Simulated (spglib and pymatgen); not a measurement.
**La$_{7}$Rh$_{3}$ in P6₃mc**

```cif
data_La14Rh6
_chemical_formula_sum 'La14 Rh6'
_space_group_name_H-M_alt 'P63mc'
_space_group_IT_number 186
_space_group_name_Hall 'P 6c -2c'
_cell_length_a 10.31586
_cell_length_b 10.31586
_cell_length_c 6.48820
_cell_angle_alpha 90.000
_cell_angle_beta 90.000
_cell_angle_gamma 120.000
loop_
_atom_site_label
_atom_site_type_symbol
_atom_site_symmetry_multiplicity
_atom_site_Wyckoff_symbol
_atom_site_fract_x
_atom_site_fract_y
_atom_site_fract_z
_atom_site_occupancy
La1 La 2 b 0.33333 0.66667 0.06712 1
La2 La 6 c 0.12511 0.25023 0.26411 1
La3 La 6 c 0.54218 0.08437 0.09313 1
Rh1 Rh 6 c 0.37995 0.18998 0.35623 1
```

### Question
How many optical modes are there at Γ, of which symmetry, and which show in IR and Raman spectra?

### Answer
Point group 6mm, 20 atoms in the primitive cell, 60 modes. Γ = 7A1 + 3A2 + 7B1 + 3B2 + 10E1 + 10E2. Acoustic: A1 + E1. IR active: 6A1 + 9E1. Raman active: 6A1 + 9E1 + 10E2. Silent: 3A2 + 7B1 + 3B2. (Labels as in phonopy's character tables, standard setting.)

Structure: Materials Project mp-1189031, relaxed with DFT. By spglib and pymatgen, symprec 0.01 Å.
